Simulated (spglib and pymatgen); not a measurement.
**GdMg in Pm-3m**

Space group Pm-3m (No. 221); a = b = c = 3.8306 Å, α = β = γ = 90.00°

```csv
atom,site,symmetry,x,y,z
Gd,1b,m-3m,0.5000,0.5000,0.5000
Mg,1a,m-3m,0.0000,0.0000,0.0000
```

Do the factor-group analysis of the Γ-point phonons.

Point group m-3m, 2 atoms in the primitive cell, 6 modes. Γ = 2T1u. Acoustic: T1u. IR active: T1u. Raman active: none. Silent: none. (Labels as in phonopy's character tables, standard setting.)

Structure: Materials Project mp-2636, relaxed with DFT. Analysis: spglib and pymatgen, 0.01 Å.
